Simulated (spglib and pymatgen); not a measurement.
Space group C2/c (No. 15); a = 11.325 Å, b = 12.047 Å, c = 5.848 Å, α = γ = 90.00°, β = 118.43°

| atom | site | symmetry | x | y | z |
|---|---|---|---|---|---|
| Ho | 8f | 1 | 0.2699 | 0.3623 | 0.2667 |
| Ge | 4e | 2 | 0.0000 | 0.0108 | 0.7500 |
| Ge | 4e | 2 | 0.0000 | 0.2906 | 0.2500 |
| Ge | 4e | 2 | 0.0000 | 0.7225 | 0.2500 |
| Ge | 8f | 1 | 0.3320 | 0.0962 | 0.3321 |
| Rh | 8f | 1 | 0.0995 | 0.1421 | 0.1218 |
| Rh | 4e | 2 | 0.0000 | 0.4980 | 0.2500 |

List all atoms of the conventional cell.

40 atoms, in fractional coordinates:

```csv
atom,x,y,z
Ho,0.2301,0.1377,0.7333
Ho,0.2301,0.8623,0.2333
Ho,0.2699,0.3623,0.2667
Ho,0.2699,0.6377,0.7667
Ho,0.7301,0.3623,0.2333
Ho,0.7301,0.6377,0.7333
Ho,0.7699,0.1377,0.7667
Ho,0.7699,0.8623,0.2667
Ge,0.0000,0.0108,0.7500
Ge,0.0000,0.9892,0.2500
Ge,0.5000,0.4892,0.2500
Ge,0.5000,0.5108,0.7500
Ge,0.0000,0.2906,0.2500
Ge,0.0000,0.7094,0.7500
Ge,0.5000,0.2094,0.7500
Ge,0.5000,0.7906,0.2500
Ge,0.0000,0.2775,0.7500
Ge,0.0000,0.7225,0.2500
Ge,0.5000,0.2225,0.2500
Ge,0.5000,0.7775,0.7500
Ge,0.1680,0.4038,0.6679
Ge,0.1680,0.5962,0.1679
Ge,0.3320,0.0962,0.3321
Ge,0.3320,0.9038,0.8321
Ge,0.6680,0.0962,0.1679
Ge,0.6680,0.9038,0.6679
Ge,0.8320,0.4038,0.8321
Ge,0.8320,0.5962,0.3321
Rh,0.0995,0.1421,0.1218
Rh,0.0995,0.8579,0.6218
Rh,0.4005,0.3579,0.8782
Rh,0.4005,0.6421,0.3782
Rh,0.5995,0.3579,0.6218
Rh,0.5995,0.6421,0.1218
Rh,0.9005,0.1421,0.3782
Rh,0.9005,0.8579,0.8782
Rh,0.0000,0.4980,0.2500
Rh,0.0000,0.5020,0.7500
Rh,0.5000,0.0020,0.7500
Rh,0.5000,0.9980,0.2500
```

Coordinates from mp-17534 of the Materials Project (computed, not measured). (spglib and pymatgen; tolerance 0.01 Å.)
